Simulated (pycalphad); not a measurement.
CALPHAD calculation (pycalphad, COST 507 light-alloy database (1999)), 1 atm. The data set is of 1999 and partly superseded. Phase fractions are per mole of atoms.

Task: Give the equilibrium state of Zn-37.03Cu (wt.%) at 1090 K.

Result: CUZN_GAMMA, fraction 0.930, with 37.3 Cu wt.%; liquid, fraction 0.070, with 33.0 Cu wt.%.

Database names, with the compositions (at.%) that they take in these runs: CUZN_GAMMA: Zn 62 Cu 38.
